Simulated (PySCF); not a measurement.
Vertical excitations of a molecule C₃H₇NOSi from PySCF with TDDFT-PBE/def2-SVPD, as energy in eV (oscillator strength): 6.36 (0.007), 6.63 (0.003), 6.82 (0.025), 7.06 (0.015), 7.13 (0.009), 7.26 (0.011), 7.29 (0.001), 7.44 (0.034), 7.55 (0.001), 7.62 (0.007). Lowest triplet (TDA): 5.93 eV. Coordinates come from a B3LYP-D3(BJ)/def2-SVP optimisation. One conformer was computed; it need not be the lowest.

Q: Identify the compound among the candidates.
(A) C[C@@H](C#N)[SiH2]O
(B) C1=CO[SiH2]NC1
(C) C=C=CN[SiH2]O
(D) CN1C=CO[SiH2]1

A: A, C[C@@H](C#N)[SiH2]O
